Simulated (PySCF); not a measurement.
Gas-phase reaction: 2 SbCl3 + 3 H2 → Sb2 + 6 HCl

Energies from PySCF (xtb for GFN2), thermal terms from the rigid-rotor harmonic-oscillator model, ideal gas at 1 bar. † marks an energy on the PBE0/def2-TZVP geometry and frequencies; other levels use their own. MP2 and CCSD(T) freeze the core. All species are closed-shell singlets. Sb: scalar-relativistic def2 core potential, no spin-orbit coupling. MP2 isn't extrapolated to the basis-set limit; its ΔH°(298 K) is 187.6 kJ in def2-SVP and 281.0 kJ in def2-TZVPP. CCSD(T) isn't extrapolated to the basis-set limit; its ΔH°(298 K) is 178.7 kJ in def2-SVP and 270.3 kJ in def2-TZVPP. The harmonic model lacks anharmonicity and excited electronic states, which grow with temperature; levels with a mode under 35 cm⁻¹ are left out. Soft modes under 120 cm⁻¹ make the harmonic entropy rough for SbCl3.

```csv
level,"ΔE electronic, kJ","ΔH°(298 K), kJ","ΔS°(298 K), J/K","ΔG°(2000 K), kJ"
BLYP/def2-TZVP†,340,353,307,-192
CCSD(T)/def2-TZVPP†,258,270,307,-274
GFN2-xTB,565,573,290,59
M06-2X/def2-TZVP†,432,444,307,-101
MP2/def2-TZVPP†,269,281,307,-264
PBE0/def2-SVP†,300,312,307,-233
r2SCAN/def2-TZVP†,387,399,307,-146
LDA/def2-TZVP†,382,394,307,-151
ωB97M-V/def2-TZVP†,377,390,307,-155
ωB97X-V/def2-TZVP†,389,401,307,-144
```
ΔH° is lowest at CCSD(T)/def2-TZVPP† and highest at GFN2-xTB. No reference value is set beside these.
